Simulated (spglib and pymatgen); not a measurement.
Film: BaCuSF, P4/nmm, origin choice 1 (No. 129), a = b = 4.1299 Å, c = 9.1065 Å, α = β = γ = 90.00°.

Substrate: AlN, P6₃mc (No. 186), a = b = 3.1286 Å, c = 5.0170 Å, α = β = 90.00°, γ = 120.00°; face (110).

Task: Find a small coincidence cell for low-index faces of BaCuSF on AlN (110), and its misfit.

Result: One answer among several that fit: lattice matching after Zur and McGill, cells up to 250 Å², about 3 % in length and 1 % in angle, strain as put on the film; geometry alone, chemistry at the interface ignored.

| film face | film meshes | substrate meshes | area (Å²) | side 1 (Å) | side 2 (Å) | angle (°) | strain 1 (%) | strain 2 (%) |
|---|---|---|---|---|---|---|---|---|
| (001) | none | – | – | – | – | – | – | – |
| (100) | none | – | – | – | – | – | – | – |
| (110) | none | – | – | – | – | – | – | – |
| (101) | 4 | 6 | 163.1 | 10.03 | 16.26 | 90.0 | +0.3 | -1.6 |

AlN: Coordinates from mp-661 of the Materials Project (computed, not measured).

Structure: Materials Project mp-1080650, relaxed with DFT. Worked out with spglib and pymatgen to 0.01 Å.
